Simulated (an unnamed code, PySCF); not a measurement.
C₂H₆FNSi, SMILES C=C[SiH](N)F. Atoms are numbered in the order given.

```xyz
11

Si     0.3825    -0.2151     0.4452
N      1.8951     0.3744    -0.0990
F     -0.1363    -1.5455    -0.3633
C     -0.9313     1.0658     0.1509
C     -2.0298     0.7902    -0.5632
H      0.5436    -0.6437     1.8574
H      2.7656    -0.0806     0.1530
H      1.9739     0.8737    -0.9785
H     -0.8091     2.0764     0.5632
H     -2.1906    -0.2060    -0.9914
H     -2.8093     1.5386    -0.7511
```
Charge 0, spin multiplicity 1.

The structure is a stationary point at ωB97X-D3(BJ)/def2-SVP. This is a generated structure with no PubChem entry under its InChIKey; it may be hypothetical. The values are those of a single conformer.

Two levels are set side by side: PBE-D3(BJ)/def2-SVP (unnamed code) and ωB97X-D3(BJ)/def2-SVP (PySCF). Each level has its own optimised geometry; the coordinates shown are those of the second. Frequencies come from the Hessian of PySCF at each geometry. Differences are taken from unrounded values.

```csv
quantity,ωB97X-D3(BJ),PBE-D3(BJ),PBE-D3(BJ) minus ωB97X-D3(BJ)
mean bond length (Å),1.335,1.345,0.010
bond Si1–N2 (Å),1.712,1.724,0.012
bond Si1–F3 (Å),1.641,1.654,0.013
bond Si1–C4 (Å),1.858,1.866,0.008
bond C4–C5 (Å),1.339,1.349,0.010
bond Si1–H6 (Å),1.485,1.498,0.014
bond N2–H7 (Å),1.014,1.022,0.008
bond N2–H8 (Å),1.014,1.023,0.008
bond C4–H9 (Å),1.098,1.106,0.008
bond C5–H10 (Å),1.096,1.104,0.007
bond C5–H11 (Å),1.097,1.104,0.007
highest harmonic wavenumber (cm⁻¹),3722,3592,-129
mean harmonic wavenumber (cm⁻¹),1325,1273,-52
zero-point energy (kcal/mol),51.15,49.14,-2.01
```

Exact exchange shortens and stiffens bonds; PBE has none. Differences between two approximate levels are no errors against the true value.
